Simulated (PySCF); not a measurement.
Precursor series Sc Br-H. Gas-phase values, no solvent.

The HOMO–LUMO gap from two functionals at the same geometries (BP86-D3(BJ)/def2-SVP), both in PySCF: PBE-D3(BJ)/def2-TZVP and TPSSh-D3(BJ)/def2-TZVP. 

| species | PBE-D3(BJ)/def2-TZVP (eV) | TPSSh-D3(BJ)/def2-TZVP (eV) |
|---|---|---|
| 0 of 3 Br replaced by H | 3.11 | 4.20 |
| 1 of 3 Br replaced by H ([Sc(Br)2(H)]) | 2.85 | 4.15 |
| 3 of 3 Br replaced by H ([Sc(H)3]) | 2.68 | 4.01 |

Over these rows, drawn at random from the members with no instability flagged (it was tested for open shells, ions and some series alone), PBE minus TPSSh-D3(BJ): mean -1.24 eV, from -1.33 eV to -1.09 eV.
